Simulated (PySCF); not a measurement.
Gas-phase reaction: 3 F2 + 3 GaBr → GaBr3 + 2 GaF3

Method: PySCF energies plus ideal-gas RRHO corrections (1 bar). † marks an energy on the PBE0/def2-TZVP geometry and frequencies. All species are closed-shell singlets. B3LYP is the form with VWN-RPA correlation. Br, Ga: all electrons, no relativistic terms.

B3LYP/def2-TZVP† gives ΔH°(298 K) = -1902 kJ.

Q: What do M06-2X/def2-TZVP†, HF/def2-TZVP†, PBE/def2-TZVP† give?

A: M06-2X/def2-TZVP†: -2111 kJ; HF/def2-TZVP†: -2153 kJ; PBE/def2-TZVP†: -1862 kJ. For scale, ΔH°(298 K) is -1902 kJ at this level, -1984 kJ at ωB97M-V/def2-TZVP†, and runs from -2206 to -1704 kJ over the 20 levels computed.
